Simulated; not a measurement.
The program is run on a sheet of LaP (4 atoms in the cell), and the run fails. The aim is a self-consistent single point with DFT, PBEsol, plane waves, default PAW files made with PBE.

Cell that was meant: a = 4.7895 Å, b = 4.7895 Å, c = 16.8582 Å, α = 90.00°, β = 90.00°, γ = 90.00°.

Part of the input:

Input for the program:
```yaml
basis:
  ecutwfc: 420.0 eV
kpoints:
  mp_grid: { grid: [6, 6, 1], shift: [1, 1, 0] }
hamiltonian:
  xc: pbesol
  pseudopotentials: { kind: paw }
```

Output, abridged:

```
Error: invalid value for `kpoints.mp_grid.shift`: each number counts steps of the mesh from Γ, half a step is 0.5 and a whole step moves no point: type 0.5 for a flag of 1, and leave whole steps out of any other number: each must be finite and in (-1, 1); got [1, 1, 0]
```

Q: Read the log: what does the program object to, and what is the fix?

A: The fault is a mesh shift typed as a flag of 1. The shift is counted in steps of the mesh here, so half a step is 0.5; the flag 1 belongs to another code's convention. To fix it, type 0.5 for half a step, or no shift. The program stopped before any SCF iteration.

An input that runs soundly differs in these lines (not the only fix; some lines may just follow from the change or write a value another way):
```diff
-  mp_grid: { grid: [6, 6, 1], shift: [1, 1, 0] }
+  mp_grid: { grid: [6, 6, 1] }
```

With that input, the run converged in 8 iterations: free energy E − TS (on the zero of these files) -13804.5659 eV; Fermi level (on the code's own zero) 1.42 eV; pressure averaged over the cell with its vacuum 0.02 GPa; largest force (vector length) 1.512 eV/Å (DFT, PBEsol, plane waves, default PAW files made with PBE).

On the sound input: the starting cell was generated: these elements placed on a structure prototype, without a prior relaxation; it need not be a known phase or ordering of this composition. Its atoms were displaced at random. Forces in this geometry exceed 1 eV/Å.
